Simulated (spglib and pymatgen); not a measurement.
Simulated powder pattern, Cu Kα1, λ = 1.54056 Å (kinematic, ideal powder, no thermal factors, no anomalous dispersion; the 14 strongest lines at most, above 1 %, up to 2θ = 90°):

```json
[
 {"2θ (°)": "16.99", "I/Imax (%)": "18"},
 {"2θ (°)": "24.12", "I/Imax (%)": "7.0"},
 {"2θ (°)": "29.66", "I/Imax (%)": "6.3"},
 {"2θ (°)": "34.38", "I/Imax (%)": "100"},
 {"2θ (°)": "38.59", "I/Imax (%)": "12"},
 {"2θ (°)": "42.44", "I/Imax (%)": "7.0"},
 {"2θ (°)": "46.02", "I/Imax (%)": "12"},
 {"2θ (°)": "49.41", "I/Imax (%)": "24"},
 {"2θ (°)": "61.57", "I/Imax (%)": "47"},
 {"2θ (°)": "64.38", "I/Imax (%)": "4.2"},
 {"2θ (°)": "72.46", "I/Imax (%)": "12"},
 {"2θ (°)": "77.64", "I/Imax (%)": "3.2"},
 {"2θ (°)": "80.19", "I/Imax (%)": "3.7"},
 {"2θ (°)": "82.72", "I/Imax (%)": "16"}
]
```

### Question
To which candidate does the pattern belong?
A) YbMn4(CuO4)3, Im-3 (No. 204), a = b = c = 7.3725 Å, α = β = γ = 90.00°
B) SmMn4(CuO4)3, Im-3 (No. 204), a = b = c = 7.4375 Å, α = β = γ = 90.00°
C) PrMn4(CuO4)3, Im-3 (No. 204), a = b = c = 7.4645 Å, α = β = γ = 90.00°
D) CeMn4(CuO4)3, Im-3 (No. 204), a = b = c = 7.4323 Å, α = β = γ = 90.00°

### Answer
A, YbMn4(CuO4)3, Im-3 (No. 204), a = b = c = 7.3725 Å, α = β = γ = 90.00°

Other candidates: CeMn4(CuO4)3, DFT-relaxed, Materials Project mp-1106150; PrMn4(CuO4)3, DFT-relaxed, Materials Project mp-559926; SmMn4(CuO4)3, DFT-relaxed, Materials Project mp-561515.

The structure is the DFT-relaxed one (GGA, GGA+U or r2SCAN) of Materials Project entry mp-559944. (spglib and pymatgen; tolerance 0.01 Å.)
